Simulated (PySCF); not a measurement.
Gas-phase reaction: 3 ZrCl₄ + 3 HO₂ = 3 ZrCl₃OH + 3 Cl + O₃

Method: PySCF energies (xtb for GFN2) plus ideal-gas RRHO corrections (1 bar). † marks an energy on the PBE0/def2-TZVP geometry and frequencies; other levels use their own. MP2 and CCSD(T) freeze the core. Open shells (unrestricted): HO₂ (multiplicity 2), Cl (multiplicity 2, electronic degeneracy 6); the rest are closed-shell singlets. GFN2 has no spin-polarisation term. Spin-orbit splitting is ignored; it lowers the true energy and changes the entropy of Cl. B3LYP is the form with VWN-RPA correlation. Zr: scalar-relativistic def2 core potential, no spin-orbit coupling. ZrCl₃OH: computed as isolated molecules; such fragments, hydroxides, amides, oligomers or adducts are transient or little studied in the gas. MP2 isn't extrapolated to the basis-set limit; its ΔH°(298 K) is -75.3 kJ in def2-SVP and -33.3 kJ in def2-TZVPP. CCSD(T) isn't extrapolated to the basis-set limit; its ΔH°(298 K) is 26.7 kJ in def2-SVP and 59.8 kJ in def2-TZVPP. The harmonic model lacks anharmonicity and excited electronic states, which grow with temperature; levels with a mode under 35 cm⁻¹ are left out. Strong static correlation: O₃. Soft modes under 120 cm⁻¹ make the harmonic entropy rough for ZrCl₄, ZrCl₃OH. Warning, large T1 diagnostic: O₃ (CCSD(T)/def2-TZVPP†).

```
level                ΔE electronic, kJ  ΔH°(298 K), kJ  ΔS°(298 K), J/K  ΔG°(2500 K), kJ
-------------------  -----------------  --------------  ---------------  ---------------
B3LYP/def2-TZVP†                   120             118              101             -226
CCSD(T)/def2-TZVPP†                 61              60              101             -285
GFN2-xTB                           -17             -17               98             -354
HF/def2-TZVP†                      178             177              101             -168
MP2/def2-SVP†                      -74             -75              101             -420
PBE/def2-SVP                       132             134               93             -185
PBE/def2-TZVP†                     147             145              101             -199
PBE0/def2-QZVP†                    161             159              101             -186
PBE0/def2-SVP†                     153             151              101             -193
r2SCAN/def2-TZVP†                  148             147              101             -198
ωB97X-V/def2-TZVP†                 146             144              101             -200
```
ΔH° is lowest at MP2/def2-SVP† and highest at HF/def2-TZVP†. No reference value is set beside these.
